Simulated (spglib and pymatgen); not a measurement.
**La5Sn3I structure problem**

A powder of La5Sn3I is hexagonal.

Simulated powder pattern, Mo Kα, λ = 0.71073 Å (kinematic, ideal powder, no thermal factors, no anomalous dispersion; the 18 strongest lines at most, above 1 %, up to 2θ = 45°):

```json
[
 {"2θ (°)": "11.38", "I/Imax (%)": "7.1"},
 {"2θ (°)": "13.96", "I/Imax (%)": "44"},
 {"2θ (°)": "14.12", "I/Imax (%)": "100"},
 {"2θ (°)": "14.45", "I/Imax (%)": "74"},
 {"2θ (°)": "18.31", "I/Imax (%)": "15"},
 {"2θ (°)": "20.26", "I/Imax (%)": "29"},
 {"2θ (°)": "21.39", "I/Imax (%)": "14"},
 {"2θ (°)": "21.83", "I/Imax (%)": "9.3"},
 {"2θ (°)": "22.88", "I/Imax (%)": "11"},
 {"2θ (°)": "24.49", "I/Imax (%)": "6.4"},
 {"2θ (°)": "24.97", "I/Imax (%)": "21"},
 {"2θ (°)": "26.28", "I/Imax (%)": "12"},
 {"2θ (°)": "27.17", "I/Imax (%)": "26"},
 {"2θ (°)": "27.61", "I/Imax (%)": "10"},
 {"2θ (°)": "30.99", "I/Imax (%)": "7.0"},
 {"2θ (°)": "32.14", "I/Imax (%)": "6.5"},
 {"2θ (°)": "35.67", "I/Imax (%)": "7.0"},
 {"2θ (°)": "40.64", "I/Imax (%)": "6.5"}
]
```

### Question
Assign Miller indices and find the cell.

### Answer
Centring P, a = b = 9.7869 Å, c = 7.1663 Å, α = β = 90.00°, γ = 120.00°. Lines: 11.38° (0002), 13.96° (2 1 -3 1), 14.12° (1 1 -2 2), 14.45° (3 0 -3 0), 18.31° (3 1 -4 1), 20.26° (2 2 -4 2), 21.39° (2 1 -3 3), 21.83° (3 2 -5 1), 22.88° (0004), 24.49° (3 1 -4 3), 24.97° (4 1 -5 2), 26.28° (4 2 -6 1), 27.17° (3 0 -3 4), 27.61° (5 1 -6 1), 30.99° (4 2 -6 3), 32.14° (5 1 -6 3), 35.67° (1 1 -2 6), 40.64° (6 3 -9 2). The structure behind the pattern has space group P6₃/mcm (No. 193); the lines alone need not fix it.

Structure: Materials Project mp-30211, relaxed with DFT. (spglib and pymatgen; tolerance 0.01 Å.)
